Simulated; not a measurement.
A self-consistent single point of LiMg (P1, 2 atoms in the cell) with the unnamed code

Level of theory: LDA (PW92), PAW files made with PBE (plane waves; the unnamed code).

Input:

Input for the unnamed code:
```yaml
crystal:
  lattice:
    - [1.54575000, 0.89243900, 5.08105300]
    - [-1.54575000, 0.89243900, 5.08105300]
    - [0.00000000, -1.78487800, 5.08105300]
  atoms:
    - { symbol: Li, position_ang: [-0.03293684, -0.05472793, -0.05010934] }
    - { symbol: Mg, position_ang: [0.03293684, 0.05472793, 7.67168884] }
kpoints:
  mp_grid:
    grid: [9, 9, 9]
hamiltonian:
  xc: lda
  pseudopotentials:
    paw: { folder: ./paw }
    kind: paw
scf:
  occupations:
    method: gaussian
    width: 0.1 eV
output:
  forces: true
  eigenvalues: true
  stress: true
```

Output, abridged:

```
WARN basis.ecutwfc = 420 eV, the default
basis.fft_grid_basis auto: the FFT boxes are laid along the combinations [[1, 0, -1], [0, 1, -1], [0, 0, 1]] of the cell's own vectors, 3.091, 3.091 and 5.385 …
Pseudopotentials: kind: paw
Pseudopotential: Li, paw, valence charge 3
Pseudopotential: Mg, paw, valence charge 10
Crystal: 2 atoms, lattice volume = 42.055 Å³
Basis set: ecut = 420 eV, 821 PW (Γ), FFT grids on a1−a3, a2−a3, a3
Bands: 11, of which v1, the nominal top of the filled ones, is band 7 counted from 1 (6 counted from 0)
Symmetry: 1 space group operations
Space group: P1 (ITA 1), of the structure as read, at distance tolerance 3.5e-5 Å
k-points: 365 of 729 (time reversal used)
PAW frozen core: Mg, regenerated for the run's functional, and the local potential with it
Initial density: superposition of atomic densities (chi_scale 0.1, normalization cell, long waves kept (reshape's long-wave potential 0.00 eV rms))
Initial wavefunctions: pseudopotential atomic-orbital guess
Eigensolver: davidson
Functional: x = slater, c = lda
SCF iter   1: F=—  HF=-2103.497502 eV  |F-HF|=—  |Δ(HF+E_count)|=         —  Δρ=1.75e-2  dr2=4.90e-1  ethr=3.10e-3  ⟨swp⟩=5.1  Hψ=25410  notcnv=0
all-band conjugate gradients solve this SCF's bands
preconditioner: auto → none
SCF iter   2: F=—  HF=-2103.404341 eV  |F-HF|=—  |Δ(HF+E_count)|=   9.32e-2  Δρ=1.14e-2  dr2=2.29e-1  ethr=3.10e-3  ⟨swp⟩=1.8  Hψ=7412  notcnv=0  defer=81
SCF iter   3: F=—  HF=-2103.324413 eV  |F-HF|=—  |Δ(HF+E_count)|=   7.99e-2  Δρ=1.97e-3  dr2=3.74e-3  ethr=1.76e-3  ⟨swp⟩=2.3  Hψ=5869  notcnv=0  defer=121
SCF iter   4: F=—  HF=-2103.323220 eV  |F-HF|=—  |Δ(HF+E_count)|=   1.19e-3  Δρ=3.82e-4  dr2=1.48e-4  ethr=2.88e-5  ⟨swp⟩=1.6  Hψ=5483  notcnv=0  defer=127
SCF iter   5: F=—  HF=-2103.323192 eV  |F-HF|=—  |Δ(HF+E_count)|=   2.81e-5  Δρ=7.29e-5  dr2=4.25e-6  ethr=1.14e-6  ⟨swp⟩=2.0  Hψ=5386  notcnv=0  defer=127
SCF iter   6: F=—  HF=-2103.323192 eV  |F-HF|=—  |Δ(HF+E_count)|=   3.94e-8  Δρ=3.25e-5  dr2=1.98e-6  ethr=3.27e-8  ⟨swp⟩=2.2  Hψ=6301  notcnv=0  defer=127
SCF iter   7: F=-2103.323192 eV  HF=-2103.323192 eV  |F-HF|=1.45e-8  |Δ(HF+E_count)|=   5.26e-7  Δρ=6.35e-6  dr2=1.51e-8  ethr=7.69e-10  ⟨swp⟩=5.8  Hψ=18978  notcnv=0
SCF 1 converged in 7 iterations: F = -2103.323192 eV  dr2 = 1.51e-8
SCF converged after 7 iterations
Free energy (F): -2103.323192 eV
Harris-Foulkes:  -2103.323192 eV  (|F-HF|=1.45e-8)
Internal energy: -2103.319291 eV  (E = F + TS)
E sigma→0 (E₀):  -2103.321241 eV
Entropy (-TS):   -0.003901 eV (-1.950 meV/atom)
Fermi energy:    3.327195 eV
--- Per-component energies (eV) ---
  E_band       = -460.300848
  E_kinetic    = 85.210622
  E_local      = -2031.557529  (includes V_loc(G=0)·N_el)
  E_nonlocal   = 176.641870
  E_hartree    = 707.183299
  E_xc         = -33.948376
  E_vxc        = -44.123785  (∫ρ·V_xc dr)
  E_paw        = -301.563397  (= ΣΔE_a)
  E_vpaw       = -60.835572  (= ΣTr[D̂ρ^β])
  E_aug_tail   = 0.000123  (compensation charges beyond the density's cutoff)
  E_ewald      = -705.436383
  E_core_change = 0.150479  (= ΣΔE_core)
  E_smearing   = -0.003901  (= −TS)
  E_closure    = -0.000000  (closes the sum)
  Σ components = -2103.323192   (vs F -2103.323192, Δ=0.00e0)
--- Forces (eV/Å), atoms counted from 1 ---
  atom   1  Li     0.02753388     0.04905184     0.17792282
  atom   2  Mg    -0.02753457    -0.04905274    -0.17797727
  max |Σ_I F_I| component: 5.45e-5 eV/Å
--- Stress (GPa, compression-positive) ---
       -1.444053      -0.072688      -0.012516
       -0.072688      -1.276051       0.114151
       -0.012516       0.114151      -1.277968
  P = ⅓ Tr σ = -1.3327 GPa (-13.327 kbar)
  The stress holds the Pulay correction. Without it, at fixed plane waves, as pw.x and ABINIT print it: P = -1.3377 GPa
--- Band table (eV; the first three rows and the last of 365) ---
  k-point 0: bands = ["-71.8629", "-42.1213", "-39.2916", "-39.2704", "-39.2701", "-2.3784", "2.4724", "4.4296", "15.6468", "15.6710", "16.2976"]
  k-point 1: bands = ["-71.8626", "-42.1199", "-39.2911", "-39.2746", "-39.2711", "-2.1288", "2.6561", "4.6597", "13.1279", "14.5867", "14.8892"]
  k-point 2: bands = ["-71.8616", "-42.1163", "-39.2898", "-39.2850", "-39.2737", "-1.3848", "3.2014", "5.2997", "9.8794", "12.2209", "13.4455"]
  k-point 364: bands = ["-71.8598", "-42.1097", "-39.3042", "-39.2873", "-39.2789", "1.6867", "3.3346", "4.9143", "8.2399", "9.3956", "11.2344"]
```

The run converged in 7 iterations.

The starting cell comes from a database of computed structures (which also holds hypothetical and non-ambient phases and stackings), without a prior relaxation at this level. Its atoms were displaced at random from the sites of space group no. 166. The unnamed code's pressure includes its estimate of the finite-basis (Pulay) stress.
